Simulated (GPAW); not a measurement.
# 1T-SnTe2 monolayer in an electric field

How does 1T-SnTe2 monolayer screen a perpendicular field?

Method: GPAW, PAW setups; layer in a repeated cell with vacuum, relaxation of atoms and in-plane cell, in the first sound run; inputs show where later runs differ, in GPAW 26.7.0.

### 1. Starting point

The cell holds 3 atoms: 2 Te and 1 Sn. Its edges and angles: a = 3.785 Å, b = 3.785 Å, c = 19.002 Å, α = 90.0°, β = 90.0°, γ = 120.0°. Vacuum lies along c.

### 2. Relaxing the atoms

The atoms are relaxed first, since the surface dipole, and with it the work function, follows the positions of the outer layers.

run.py reads:

```python
import json
import numpy as np
from ase import Atoms
from ase.filters import FrechetCellFilter
from ase.optimize import BFGS
from gpaw import GPAW, PW

slab = Atoms(
    ['Te', 'Sn', 'Te'],
    positions=[
        [1.89228, 1.09251, 8.00000],
        [0.00000, 0.00000, 9.50117],
        [-0.00000, 2.18501, 11.00235]],
    cell=[[3.78455, 0.0, 0.0], [-1.89228, 3.27752, 0.0], [0.0, 0.0, 19.0023]],
    pbc=[True, True, True])

slab.calc = GPAW(mode=PW(600), xc='PBE', kpts={'size': (9, 9, 1), 'gamma': True},
                 occupations={'name': 'fermi-dirac', 'width': 0.05}, nbands='200%',
                 convergence={'density': 1e-05}, maxiter=200,
                 symmetry={'tolerance': 1e-3}, txt='slab.txt')
result = {}
# The in-plane cell is free; stress needs a cell that repeats along all three vectors
path = []
opt = BFGS(FrechetCellFilter(slab, mask=[1, 1, 0, 0, 0, 1]), maxstep=0.2)
opt.attach(lambda: path.append((slab.get_potential_energy(), slab.positions.tolist(), slab.get_forces().tolist())))
result['relaxed'] = bool(opt.run(fmax=0.02, steps=45))
result['path'] = path
result['cell'] = slab.cell.tolist()
print('in-plane lattice', slab.cell.cellpar().round(4)[[0, 1, 5]])
energy = slab.get_potential_energy()
fermi = slab.calc.get_fermi_level()
v = slab.calc.get_electrostatic_potential().mean((0, 1)) - fermi
n = slab.calc.get_pseudo_density().mean((0, 1))
L = slab.cell[2, 2]
z = np.arange(len(v)) * L / len(v)
low, high = slab.positions[:, 2].min(), slab.positions[:, 2].max()
below, above = np.interp([low - 5.8, high + 5.8], z, v)
slopes = [np.interp(x, z, np.gradient(v, z)) for x in (low - 5.8, high + 5.8)]
eps = np.array([[slab.calc.get_eigenvalues(k, s) for k in range(len(slab.calc.get_ibz_k_points()))]
                for s in range(slab.calc.get_number_of_spins())]) - fermi
top, bottom = eps[eps < 0].max(), eps[eps > 0].min()
dipole = slab.get_dipole_moment()[2]
print(f'energy {energy:.4f} eV, Fermi level {fermi:.4f} eV, dipole {dipole:.5f} e A')
print(f'potential 5.8 A off the faces, from the Fermi level: lower {below:.4f} eV, upper {above:.4f} eV')
print(f'slope of the potential there: lower {slopes[0]:.5f}, upper {slopes[1]:.5f} eV/A')
print(f'nearest levels on the mesh: {top:.4f} and {bottom:.4f} eV')
print('magnetic moment', round(slab.get_magnetic_moment(), 3))
result.update(energy=energy, fermi=fermi, dipole=dipole, below=below, above=above, slopes=slopes, edges=[top, bottom],
              z=z.tolist(), v=v.tolist(), n=n.tolist(), positions=slab.positions.tolist(),
              forces=slab.get_forces(apply_constraint=False).tolist(), moments=slab.get_magnetic_moments().tolist())
json.dump(result, open('result.json', 'w'))
```

Launch:

```sh
$ OMP_NUM_THREADS=1 OPENBLAS_NUM_THREADS=1 python run.py
```

The log of the run:

```text
Step          Energy          fmax
BFGS:    0       -8.499158        5.062338
BFGS:    1       -9.623615        3.228392
BFGS:    2      -10.579063        0.948689
BFGS:    3      -10.694420        0.296812
BFGS:    4      -10.706801        0.064918
BFGS:    5      -10.707122        0.028206
BFGS:    6      -10.707174        0.030384
BFGS:    7      -10.707350        0.030396
BFGS:    8      -10.707442        0.018407
in-plane lattice [  4.1187   4.1187 120.    ]
energy -10.7014 eV, Fermi level -1.4971 eV, dipole -0.00003 e A
potential 5.8 A off the faces, from the Fermi level: lower 5.1337 eV, upper 5.1323 eV
slope of the potential there: lower 0.00043, upper 0.00030 eV/A
nearest levels on the mesh: -0.0273 and 0.0309 eV
magnetic moment 0.0
```

Wall time 5.5 min (1 thread of Arm Neoverse V2, shared host); peak memory 0.46 GiB.

This step gave:

- dipole along the normal: -3.20e-5 e·Å
- levels nearest the Fermi level on the mesh: -0.02730, 0.03091 eV from the Fermi level

The electrostatic potential energy of an electron (without an applied field's), less the Fermi level, planar mean by z:

z (Å), electrostatic potential energy of an electron (without an applied field's), less the Fermi level, planar mean (eV) and a bar from the least value:
```
      0.0        5.1 ##############################
      0.5        5.1 ##############################
      1.0        5.1 ##############################
      1.5        5.1 ##############################
      2.0        5.1 ##############################
      2.5        5.1 ##############################
      3.0        5.1 ##############################
      3.5        5.1 ##############################
      4.0        5.1 ##############################
      4.5        5.1 ##############################
      5.0        5.1 ##############################
      5.5        5.0 ##############################
      6.0        4.7 #############################
      6.5        3.5 ###########################
      7.0       -1.1 ###################
      7.5      -11.6 #
      8.0      -10.8 ##
      8.5       -3.1 ################
      9.0       -5.9 ###########
      9.5      -12.2 
     10.0       -5.9 ###########
     10.5       -3.1 ################
     11.0      -10.8 ##
     11.5      -11.6 #
     12.0       -1.2 ###################
     12.5        3.5 ###########################
     13.0        4.7 #############################
     13.5        5.0 ##############################
     14.0        5.1 ##############################
     14.5        5.1 ##############################
     15.0        5.1 ##############################
     15.5        5.1 ##############################
     16.0        5.1 ##############################
     16.5        5.1 ##############################
     17.0        5.1 ##############################
     17.5        5.1 ##############################
     18.0        5.1 ##############################
     18.5        5.1 ##############################
```

Pseudo valence density, planar mean against z:

z (Å), pseudo valence density, planar mean (e/Å³) and a bar:
```
      4.0      0.000 
      4.5      0.000 
      5.0      0.001 
      5.5      0.005 
      6.0      0.018 #
      6.5      0.067 ##
      7.0      0.190 ######
      7.5      0.140 ####
      8.0      0.193 ######
      8.5      0.270 ########
      9.0      0.401 ############
      9.5      0.992 ##############################
     10.0      0.404 ############
     10.5      0.270 ########
     11.0      0.195 ######
     11.5      0.139 ####
     12.0      0.191 ######
     12.5      0.067 ##
     13.0      0.018 #
     13.5      0.005 
     14.0      0.001 
     14.5      0.000 
     15.0      0.000
```

The relaxation lowered the energy of the cell by 2.21 eV (energies extrapolated to zero smearing; the optimiser's log prints free energies). The largest force left on a free atom is 0.0082 eV/Å.

### 3. The slab's potential

The work function is the vacuum plateau of the electrostatic potential less the Fermi level; a dipole layer lets the two faces have plateaus of their own.

This step: GPAW, PAW setups; slab in vacuum (GPAW 26.7.0).

The cell differs from the one that the last finished run ended in (c 19.002 → 19.570 Å).

run.py: that of step 2 with these lines changed.

```diff
@@ -3,4 +3,2 @@
 from ase import Atoms
-from ase.filters import FrechetCellFilter
-from ase.optimize import BFGS
 from gpaw import GPAW, PW
@@ -10,21 +8,14 @@
     positions=[
-        [1.89228, 1.09251, 8.00000],
-        [0.00000, 0.00000, 9.50117],
-        [-0.00000, 2.18501, 11.00235]],
-    cell=[[3.78455, 0.0, 0.0], [-1.89228, 3.27752, 0.0], [0.0, 0.0, 19.0023]],
-    pbc=[True, True, True])
+        [2.05937, 1.18898, 8.00000],
+        [-0.00000, 0.00000, 9.78509],
+        [0.00000, 2.37795, 11.57018]],
+    cell=[[4.11874, 0.0, 0.0], [-2.05937, 3.56693, 0.0], [0.0, 0.0, 19.5702]],
+    pbc=[True, True, False])
 
-slab.calc = GPAW(mode=PW(600), xc='PBE', kpts={'size': (9, 9, 1), 'gamma': True},
+slab.calc = GPAW(mode=PW(400), xc='PBE', kpts={'size': (9, 9, 1), 'gamma': True},
                  occupations={'name': 'fermi-dirac', 'width': 0.05}, nbands='200%',
                  convergence={'density': 1e-05}, maxiter=200,
+                 poissonsolver={'dipolelayer': 'xy'},
                  symmetry={'tolerance': 1e-3}, txt='slab.txt')
 result = {}
-# The in-plane cell is free; stress needs a cell that repeats along all three vectors
-path = []
-opt = BFGS(FrechetCellFilter(slab, mask=[1, 1, 0, 0, 0, 1]), maxstep=0.2)
-opt.attach(lambda: path.append((slab.get_potential_energy(), slab.positions.tolist(), slab.get_forces().tolist())))
-result['relaxed'] = bool(opt.run(fmax=0.02, steps=45))
-result['path'] = path
-result['cell'] = slab.cell.tolist()
-print('in-plane lattice', slab.cell.cellpar().round(4)[[0, 1, 5]])
 energy = slab.get_potential_energy()
```

The log of the run:

```text
energy -10.5542 eV, Fermi level -1.6015 eV, dipole -0.00075 e A
potential 5.8 A off the faces, from the Fermi level: lower 5.1313 eV, upper 5.1342 eV
slope of the potential there: lower 0.00002, upper -0.00002 eV/A
nearest levels on the mesh: -0.0268 and 0.0313 eV
magnetic moment 0.0
```

Wall time 21 s (1 thread); peak memory 0.22 GiB.

This step gave:

```
dipole along the normal                    : -7.51e-4 e·Å
levels nearest the Fermi level on the mesh : -0.02684, 0.03130 eV from the Fermi level
upper work function                        : 5.134 eV
lower work function                        : 5.131 eV
```

Electrostatic potential energy of an electron (without an applied field's), less the Fermi level, planar mean against z:

z (Å), electrostatic potential energy of an electron (without an applied field's), less the Fermi level, planar mean (eV) and a bar from the least value:
```
      0.0        5.1 ##############################
      0.5        5.1 ##############################
      1.0        5.1 ##############################
      1.5        5.1 ##############################
      2.0        5.1 ##############################
      2.5        5.1 ##############################
      3.0        5.1 ##############################
      3.5        5.1 ##############################
      4.0        5.1 ##############################
      4.5        5.1 ##############################
      5.0        5.1 ##############################
      5.5        5.1 ##############################
      6.0        4.9 ##############################
      6.5        4.4 #############################
      7.0        2.1 #########################
      7.5       -5.2 ##############
      8.0      -13.9 
      8.5       -6.6 ###########
      9.0       -3.0 #################
      9.5       -9.5 #######
     10.0      -10.5 #####
     10.5       -3.3 #################
     11.0       -5.4 #############
     11.5      -13.8 
     12.0       -6.8 ###########
     12.5        1.5 ########################
     13.0        4.2 #############################
     13.5        4.9 ##############################
     14.0        5.1 ##############################
     14.5        5.1 ##############################
     15.0        5.1 ##############################
     15.5        5.1 ##############################
     16.0        5.1 ##############################
     16.5        5.1 ##############################
     17.0        5.1 ##############################
     17.5        5.1 ##############################
     18.0        5.1 ##############################
     18.5        5.1 ##############################
     19.0        5.1 ##############################
```

The pseudo valence density, planar mean oscillates, so the rows of the table below give means over windows of 1 Å about each position, cut where the curve ends. Its maxima inside the range that stand out by 2 % of the span (Å: e/Å³): 7.5: 0.221, 9.8: 0.993, 12.0: 0.221. Its minima: 8.0: 0.0843, 11.6: 0.0843.

The pseudo valence density, planar mean by z; means over each step:

| z (Å) | pseudo valence density, planar mean (e/Å³) |
| --- | --- |
| 4 | 4.4e-5 |
| 5 | 7.0e-4 |
| 6 | 0.0114 |
| 7 | 0.121 |
| 8 | 0.167 |
| 9 | 0.349 |
| 10 | 0.666 |
| 11 | 0.238 |
| 12 | 0.163 |
| 13 | 0.0509 |
| 14 | 0.00350 |
| 15 | 2.1e-4 |
| 16 | 1.3e-5 |

The potential is flat to 1.9e-5 eV/Å where it is read, so the vacuum is wide enough.

### 4. In a field

A uniform field along the normal polarises the slab; the atoms stay fixed, so this is the electronic response alone.

run.py: that of step 3 with these lines changed.

```diff
@@ -4,2 +4,3 @@
 from gpaw import GPAW, PW
+from gpaw.external import ConstantElectricField
 
@@ -18,2 +19,3 @@
                  poissonsolver={'dipolelayer': 'xy'},
+                 external=ConstantElectricField(-0.2, [0, 0, 1]),
                  symmetry={'tolerance': 1e-3}, txt='slab.txt')
```

The log of the run:

```text
energy -10.5642 eV, Fermi level -1.6037 eV, dipole -0.09979 e A
potential 5.8 A off the faces, from the Fermi level: lower 4.5216 eV, upper 5.7507 eV
slope of the potential there: lower 0.00020, upper 0.00017 eV/A
nearest levels on the mesh: -0.0268 and 0.0313 eV
magnetic moment 0.0
```

Wall time 63 s (1 thread); peak memory 0.32 GiB.

This step gave:

* dipole along the normal: -0.09979 e·Å
* levels nearest the Fermi level on the mesh: -0.02677, 0.03130 eV from the Fermi level
* potential below the slab, the applied field's own ramp left out: 4.522 eV from the Fermi level
* potential above the slab, the applied field's own ramp left out: 5.751 eV from the Fermi level

Table of electrostatic potential energy of an electron (without an applied field's), less the Fermi level, planar mean by z:

z (Å), electrostatic potential energy of an electron (without an applied field's), less the Fermi level, planar mean (eV) and a bar from the least value:
```
        0        5.1 #############################
        1        4.5 ############################
        2        4.5 ############################
        3        4.5 ############################
        4        4.5 ############################
        5        4.5 ############################
        6        4.3 ############################
        7        1.6 ########################
        8      -14.2 
        9       -3.1 #################
       10      -10.5 ######
       11       -5.1 ##############
       12       -6.4 ############
       13        4.8 #############################
       14        5.7 ##############################
       15        5.7 ##############################
       16        5.8 ##############################
       17        5.8 ##############################
       18        5.8 ##############################
       19        5.8 ##############################
```

The dipole is now -0.0998 e Å, against -7.5e-4 in the run without a field.

### 5. Field on

run.py: that of step 4 with these lines changed.

```diff
@@ -19,3 +19,3 @@
                  poissonsolver={'dipolelayer': 'xy'},
-                 external=ConstantElectricField(-0.2, [0, 0, 1]),
+                 external=ConstantElectricField(-0.1, [0, 0, 1]),
                  symmetry={'tolerance': 1e-3}, txt='slab.txt')
```

The log of the run:

```text
energy -10.5567 eV, Fermi level -1.6020 eV, dipole -0.04988 e A
potential 5.8 A off the faces, from the Fermi level: lower 4.8263 eV, upper 5.4408 eV
slope of the potential there: lower 0.00011, upper 0.00007 eV/A
nearest levels on the mesh: -0.0268 and 0.0313 eV
magnetic moment 0.0
```

Wall time 63 s (1 thread); peak memory 0.32 GiB.

Numbers from this step:

- dipole along the normal: -0.04988 e·Å
- levels nearest the Fermi level on the mesh: -0.02682, 0.03130 eV from the Fermi level
- potential below the slab, the applied field's own ramp left out: 4.826 eV from the Fermi level
- potential above the slab, the applied field's own ramp left out: 5.441 eV from the Fermi level

Electrostatic potential energy of an electron (without an applied field's), less the Fermi level, planar mean against z:

z (Å), electrostatic potential energy of an electron (without an applied field's), less the Fermi level, planar mean (eV) and a bar from the least value:
```
        0        5.1 ##############################
        1        4.8 #############################
        2        4.8 #############################
        3        4.8 #############################
        4        4.8 #############################
        5        4.8 #############################
        6        4.6 #############################
        7        1.9 ########################
        8      -14.0 
        9       -3.1 #################
       10      -10.5 #####
       11       -5.3 ##############
       12       -6.6 ###########
       13        4.5 #############################
       14        5.4 ##############################
       15        5.4 ##############################
       16        5.4 ##############################
       17        5.4 ##############################
       18        5.4 ##############################
       19        5.4 ##############################
```

The dipole is now -0.0499 e Å, against -7.5e-4 in the run without a field.

### 6. Field on

run.py: that of step 5 with these lines changed.

```diff
@@ -19,3 +19,3 @@
                  poissonsolver={'dipolelayer': 'xy'},
-                 external=ConstantElectricField(-0.1, [0, 0, 1]),
+                 external=ConstantElectricField(-0.05, [0, 0, 1]),
                  symmetry={'tolerance': 1e-3}, txt='slab.txt')
```

The log of the run:

```text
energy -10.5548 eV, Fermi level -1.6016 eV, dipole -0.02494 e A
potential 5.8 A off the faces, from the Fermi level: lower 4.9793 eV, upper 5.2865 eV
slope of the potential there: lower 0.00007, upper 0.00002 eV/A
nearest levels on the mesh: -0.0268 and 0.0313 eV
magnetic moment 0.0
```

It took 67 s on 1 thread; peak memory 0.32 GiB.

The electrostatic potential energy of an electron (without an applied field's), less the Fermi level, planar mean by z:

z (Å), electrostatic potential energy of an electron (without an applied field's), less the Fermi level, planar mean (eV) and a bar from the least value:
```
      0.0        5.1 ##############################
      0.5        5.0 ##############################
      1.0        5.0 ##############################
      1.5        5.0 ##############################
      2.0        5.0 ##############################
      2.5        5.0 ##############################
      3.0        5.0 ##############################
      3.5        5.0 ##############################
      4.0        5.0 ##############################
      4.5        5.0 ##############################
      5.0        5.0 ##############################
      5.5        4.9 #############################
      6.0        4.8 #############################
      6.5        4.2 ############################
      7.0        2.0 #########################
      7.5       -5.3 #############
      8.0      -14.0 
      8.5       -6.7 ###########
      9.0       -3.0 #################
      9.5       -9.5 #######
     10.0      -10.5 #####
     10.5       -3.3 #################
     11.0       -5.3 #############
     11.5      -13.7 
     12.0       -6.7 ###########
     12.5        1.6 ########################
     13.0        4.3 #############################
     13.5        5.0 ##############################
     14.0        5.2 ##############################
     14.5        5.3 ##############################
     15.0        5.3 ##############################
     15.5        5.3 ##############################
     16.0        5.3 ##############################
     16.5        5.3 ##############################
     17.0        5.3 ##############################
     17.5        5.3 ##############################
     18.0        5.3 ##############################
     18.5        5.3 ##############################
     19.0        5.3 ##############################
```

[end of part 1 of 2]

[Logs are printed without paths, hosts, clocks, repeated set-up lines and the standing remarks that a program may print on its own settings, such as how far it seeks lower states.]

[Hosts, paths, dates, database ids (printed as entryN), source tags and the programs' standing remarks are cut or masked in the printed files.]
